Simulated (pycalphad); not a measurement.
All values are pycalphad results on the COST 507 light-alloy database (1999) (1 atm), not direct measurements. The data set is of 1999 and partly superseded. Amounts are mole fractions of atoms.

Q: Give the equilibrium state of Al-21.3Fe (at.%) at 750 K.

A: AL13FE4, fraction 0.902, with 23.6 Fe at.%; FCC_A1, fraction 0.098, with <0.01 Fe at.%.

Q: Give the equilibrium state of Al-21.3Fe (at.%) at 1025 K.

A: 
```
T = 1025.00 K, P = 101325 Pa, N = 1 mol of atoms
G = -64585 J/mol, H = -3163 J/mol, S = 59.92 J/(mol K)  (SER reference)
chemical potentials (J/mol): Al -44733, Fe -137933
phase             fraction      x(Al)      x(Fe)
AL13FE4             0.8838     0.7617     0.2383
LIQUID              0.1162     0.9793     0.0207
```

Database names, with the compositions (at.%) that they take in these runs: AL13FE4: Al 75 Fe 24. FCC_A1 is fcc.
